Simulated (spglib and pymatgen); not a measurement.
This cell was written in a non-standard basis with a shifted origin.

```xyz
18
Lattice="6.6608 -0.4390 -5.2427 -3.1333 10.0170 2.0514 -0.4230 -5.1132 6.7618" Properties=species:S:1:pos:R:3 pbc="T T T"
C      1.9286     2.7041     0.0632
C     -3.1799     5.3754     7.0911
Ge     3.7058    -0.6847    -0.2076
Ge     0.9027    -1.4324     3.1646
Ge    -1.2296     4.0796     4.0525
Ge     2.5316     1.7273     3.7235
Ge     0.1515     6.0929     0.3340
Ge     5.0869     1.3286    -3.9262
Y      3.8669    -0.8510     2.8234
Y      1.5426     8.4916    -0.9119
Y      2.7982     4.9500    -0.5381
Y      1.2331     3.9173     2.1141
Y      4.0830     2.5936     1.2914
Y     -0.6486    -2.2986     5.5967
Y     -0.8187     6.9335     3.0896
Y      1.0591     0.4582     0.6645
Y      2.6242     1.4909    -1.9877
Y     -0.4327     1.1460     4.0647
```

Question: Reduce this cell to its standard setting and name the space group.

Answer: Hexagonal, point group 6/mmm, Pearson symbol hP18; the primitive cell holds 18 atoms. Sites, in one of the equivalent choices of origin:

Space group P6₃/mcm (No. 193); a = b = 8.4879 Å, c = 6.5054 Å, α = β = 90.00°, γ = 120.00°

```
atom  site  symmetry       x       y       z
----  ----  --------  ------  ------  ------
Y       4d       3.2  0.3333  0.6667  0.0000
Y       6g       m2m  0.2209  0.2209  0.7500
Ge      6g       m2m  0.4093  0.4093  0.2500
C       2b      -3.m  0.0000  0.0000  0.0000
```

Coordinates from mp-1178768 of the Materials Project (computed, not measured). By spglib and pymatgen, symprec 0.01 Å.
